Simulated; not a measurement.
Subject: the formation energy of MgS (wurtzite, P6₃mc) from the elements. Reaction: S (Fddd) + Mg (hcp) → MgS (wurtzite). A negative value means that the right-hand side lies lower. The value is per atom of the solid.

MgS (wurtzite, P6₃mc), 4 atoms in the cell, strained: lattice held at the given values; this is a cell whose start was taken from, or built on, an entry of a structure database, and that this text hasn't matched to a measured one, k-point mesh 9×9×5 on the run's own vectors.
```
CELL_PARAMETERS angstrom
      4.03462     0.00000     0.00000
     -2.01731     3.49408     0.00000
      0.00000     0.00000     6.43229
ATOMIC_POSITIONS crystal
  Mg 0.66667 0.33333 0.49652
  Mg 0.33333 0.66667 0.99652
  S  0.33333 0.66667 0.37847
  S  0.66667 0.33333 0.87847
```

S (Fddd), 32 atoms in the cell, k-point mesh 4×4×4 on the run's own vectors. Conventional cell: a = 10.3249 Å, b = 12.6972 Å, c = 24.3792 Å, α = 90.00°, β = 90.00°, γ = 90.00°.

Mg (hcp, P6₃/mmc), 2 atoms in the cell, k-point mesh 24×24×12 on the run's own vectors. Conventional cell: a = 3.137 Å, b = 3.137 Å, c = 5.101 Å, α = 90.00°, β = 90.00°, γ = 120.00°.

Plane-wave PAW calculations with the program, its PAW set soft_1, cutoff 420 eV, 500 eV for r2SCAN. The structures are at rest with PBE+D3(BJ), within the held lattices; other levels are single points on them. HSE06 runs on coarser k-point meshes, mended by the PBE difference between the two meshes. Some cells are metallic or hold partly filled levels, where a hybrid on a coarse mesh is less sure. Neutral cells; Fermi-Dirac smearing of at most 0.10 eV in the solids, energies taken to zero width. The lattices are those relaxed with PBE+D3(BJ) or held as stated, so at other levels the solids can be strained, which adds to the spread. Larger cells are relaxed from a start prepared with the learned potential CHGNet, on a coarser mesh till forces fall under 0.03 eV/Å, which some starts already meet. A dispersion term (D3(BJ), or D4 for r2SCAN) was computed beside these levels and is taken off wherever the name lacks it. Space groups of crystals are read within 0.01 Å. Nuclei at rest; no vibrational terms. No structure search was made; lower ones may exist.

Q: Estimate the value that PBE+D3(BJ) returns for this input.

A: -1.46 eV/atom, for S (Fddd) + Mg (hcp) → MgS (wurtzite).

Q: How does the value move with the functional?

A: 
| Level | value (eV/atom) | less PBE+D3(BJ) |
|---|---|---|
| PBE | -1.46 | 0.00 |
| r2SCAN | -1.66 | -0.20 |
| HSE06 | -1.60 | -0.14 |

The levels shown span 0.20 eV/atom, from r2SCAN (-1.66) to PBE (-1.46).
